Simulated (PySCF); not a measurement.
Gas-phase reaction: MoO3 + 2 ClO ⇌ MoO2Cl2 + O3

Energies from PySCF, thermal terms from the rigid-rotor harmonic-oscillator model, ideal gas at 1 bar. † marks an energy on the PBE0/def2-TZVP geometry and frequencies; other levels use their own. Open shells (unrestricted): ClO (multiplicity 2); the rest are closed-shell singlets. Spin-orbit splitting is ignored; it lowers the true energy and changes the entropy of ClO. B3LYP is the form with VWN-RPA correlation. Mo: scalar-relativistic def2 core potential, no spin-orbit coupling. Strong static correlation: MoO3, O3.

| level | ΔH°(298 K), kJ |
|---|---|
| B3LYP/def2-TZVP† | -292 |
| M06-2X/def2-TZVP† | [?] |
| PBE/def2-TZVP† | [?] |
| PBE0/def2-QZVP† | [?] |
| PBE0/def2-SVP† | -374 |
| PBE0/def2-TZVP | -314 |

Complete the blanks.


- M06-2X/def2-TZVP†, ΔH°(298 K), kJ: -305
- PBE/def2-TZVP†, ΔH°(298 K), kJ: -340
- PBE0/def2-QZVP†, ΔH°(298 K), kJ: -310
